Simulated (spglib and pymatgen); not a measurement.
**Tm₅Zr₃(Ni₄As₃)₄: one structure**

Space group P-62m (No. 189); a = b = 12.7213 Å, c = 3.8859 Å, α = β = 90.00°, γ = 120.00°

```tsv
atom	site	symmetry	x	y	z
Tm	3g	m2m	0.8187	0.8187	0.5000
Tm	2c	-6..	0.3333	0.6667	0.0000
Zr	3f	m2m	0.0000	0.5619	0.0000
Ni	3g	m2m	0.2763	0.2763	0.5000
Ni	6j	m..	0.1918	0.3740	0.0000
Ni	6k	m..	0.1213	0.4815	0.5000
Ni	1a	-62m	0.0000	0.0000	0.0000
As	3f	m2m	0.1772	0.1772	0.0000
As	6k	m..	0.3080	0.4810	0.5000
As	3f	m2m	0.0000	0.3537	0.0000
```

Question: List the strongest reflections for Cu Kα radiation (λ = 1.54184 Å).

Answer: Simulated powder pattern, Cu Kα, λ = 1.54184 Å (kinematic, ideal powder, no thermal factors, no anomalous dispersion; the 30 strongest lines at most, above 1 %, up to 2θ = 90°):

| 2θ (°) | d (Å) | I/Imax (%) | hkl |
|---|---|---|---|
| 21.34 | 4.164 | 5.9 | (2 1 -3 0) |
| 29.23 | 3.056 | 13 | (3 1 -4 0) |
| 31.49 | 2.841 | 10 | (2 1 -3 1) |
| 33.58 | 2.669 | 28 | (3 0 -3 1) |
| 35.52 | 2.527 | 6.4 | (3 2 -5 0) |
| 36.51 | 2.461 | 100 | (2 2 -4 1) |
| 37.41 | 2.404 | 23 | (4 1 -5 0) |
| 37.44 | 2.402 | 54 | (3 1 -4 1) |
| 40.13 | 2.247 | 5.7 | (4 0 -4 1) |
| 40.96 | 2.203 | 8.8 | (5 0 -5 0) |
| 44.31 | 2.044 | 9.8 | (4 1 -5 1) |
| 45.86 | 1.979 | 12 | (5 1 -6 0) |
| 46.75 | 1.943 | 34 | (0002) |
| 47.43 | 1.917 | 6.7 | (5 0 -5 1) |
| 48.94 | 1.861 | 11 | (3 3 -6 1) |
| 49.65 | 1.836 | 34 | (6 0 -6 0) |
| 56.02 | 1.642 | 17 | (4 3 -7 1) |
| 61.35 | 1.511 | 11 | (4 1 -5 2) |
| 63.18 | 1.472 | 7.3 | (4 4 -8 1) |
| 63.88 | 1.457 | 4.6 | (5 0 -5 2) |
| 67.57 | 1.386 | 7.1 | (5 1 -6 2) |
| 68.71 | 1.366 | 6.5 | (7 1 -8 1) |
| 70.57 | 1.335 | 23 | (6 0 -6 2) |
| 72.28 | 1.307 | 8.1 | (6 3 -9 1) |
| 74.62 | 1.272 | 8.7 | (7 2 -9 1) |
| 79.80 | 1.202 | 6.1 | (6 4 -10 1) |
| 79.98 | 1.200 | 9.7 | (2 2 -4 3) |
| 80.55 | 1.193 | 5.8 | (3 1 -4 3) |
| 81.51 | 1.181 | 6.2 | (7 3 -10 1) |
| 83.75 | 1.155 | 4.9 | (9 1 -10 0)+(6 5 -11 0) |

The structure is the DFT-relaxed one (GGA, GGA+U or r2SCAN) of Materials Project entry mp-1195749. Analysis: spglib and pymatgen, 0.01 Å.
